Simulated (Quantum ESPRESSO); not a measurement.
## K2TlGaF6: field gradients at the nuclei

```yaml
crystal:
  lattice:
    - [0.00000, 4.55220, 4.55220]
    - [4.55220, 0.00000, 4.55220]
    - [4.55220, 4.55220, 0.00000]
  atoms:
    - { symbol: K, position: [0.75000, 0.75000, 0.75000] }
    - { symbol: K, position: [0.25000, 0.25000, 0.25000] }
    - { symbol: Tl, position: [0.50000, 0.50000, 0.50000] }
    - { symbol: Ga, position: [0.00000, 0.00000, 0.00000] }
    - { symbol: F, position: [0.78836, 0.21164, 0.21164] }
    - { symbol: F, position: [0.21164, 0.78836, 0.78836] }
    - { symbol: F, position: [0.21164, 0.78836, 0.21164] }
    - { symbol: F, position: [0.78836, 0.21164, 0.78836] }
    - { symbol: F, position: [0.21164, 0.21164, 0.78836] }
    - { symbol: F, position: [0.78836, 0.78836, 0.21164] }
```
The cell comes from the Materials Project (a computed structure). It is K2TlGaF6 in Fm-3m; whether this form has been observed was not checked. Stability against distortions was not tested.

Computed: field gradients by a PBE PAW density (pw.x of a modified build of Quantum ESPRESSO, JTH datasets) with the all-electron reconstruction of Petrilli and co-workers, 22.5 Ha, k-mesh 4×4×4 through Γ.

```json
[
 {"site": "K (atoms 1, 2)", "site symmetry": "-43m", "Vzz (a.u.)": "0", "η_Q": "–", "∣C_Q∣ (MHz)": "0 (³⁹K)"},
 {"site": "Tl (atom 3)", "site symmetry": "m-3m", "Vzz (a.u.)": "0", "η_Q": "–", "∣C_Q∣ (MHz)": "–"},
 {"site": "Ga (atom 4)", "site symmetry": "m-3m", "Vzz (a.u.)": "0", "η_Q": "–", "∣C_Q∣ (MHz)": "0 (⁶⁹Ga)"},
 {"site": "F (atoms 5, 6, 7, 8, 9, 10)", "site symmetry": "4mm", "Vzz (a.u.)": "0.937", "η_Q": "0.00", "∣C_Q∣ (MHz)": "–"}
]
```

Quadrupole moments taken as inputs (sizes, barn, from the tables of PySCF and pymatgen): ³⁹K 0.0585, ⁶⁹Ga 0.171.

Convention: |Vzz| is the largest principal value, η_Q = (Vxx − Vyy)/Vzz, |C_Q| = |eQVzz/h|. Cores are frozen. Against all-electron runs on small test molecules, this scheme's |Vzz| missed by −6 to +4 % (−29 % in KF) on F.
